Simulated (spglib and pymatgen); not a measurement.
**NaAg2 in Fd-3m**

Space group Fd-3m, origin choice 1 (No. 227); a = b = c = 7.9126 Å, α = β = γ = 90.00°

```json
[
 {"atom": "Na", "site": "8a", "symmetry": "-43m", "x": "0.0000", "y": "0.0000", "z": "0.0000"},
 {"atom": "Ag", "site": "16d", "symmetry": ".-3m", "x": "0.6250", "y": "0.6250", "z": "0.6250"}
]
```

Generate every atomic position in the conventional cell.

24 atoms, in fractional coordinates:

| atom | x | y | z |
|---|---|---|---|
| Na | 0.0000 | 0.0000 | 0.0000 |
| Na | 0.0000 | 0.5000 | 0.5000 |
| Na | 0.2500 | 0.2500 | 0.2500 |
| Na | 0.2500 | 0.7500 | 0.7500 |
| Na | 0.5000 | 0.0000 | 0.5000 |
| Na | 0.5000 | 0.5000 | 0.0000 |
| Na | 0.7500 | 0.2500 | 0.7500 |
| Na | 0.7500 | 0.7500 | 0.2500 |
| Ag | 0.1250 | 0.1250 | 0.6250 |
| Ag | 0.1250 | 0.3750 | 0.8750 |
| Ag | 0.1250 | 0.6250 | 0.1250 |
| Ag | 0.1250 | 0.8750 | 0.3750 |
| Ag | 0.3750 | 0.1250 | 0.8750 |
| Ag | 0.3750 | 0.3750 | 0.6250 |
| Ag | 0.3750 | 0.6250 | 0.3750 |
| Ag | 0.3750 | 0.8750 | 0.1250 |
| Ag | 0.6250 | 0.1250 | 0.1250 |
| Ag | 0.6250 | 0.3750 | 0.3750 |
| Ag | 0.6250 | 0.6250 | 0.6250 |
| Ag | 0.6250 | 0.8750 | 0.8750 |
| Ag | 0.8750 | 0.1250 | 0.3750 |
| Ag | 0.8750 | 0.3750 | 0.1250 |
| Ag | 0.8750 | 0.6250 | 0.8750 |
| Ag | 0.8750 | 0.8750 | 0.6250 |

The structure is the DFT-relaxed one (GGA, GGA+U or r2SCAN) of Materials Project entry mp-30352. Worked out with spglib and pymatgen to 0.01 Å.
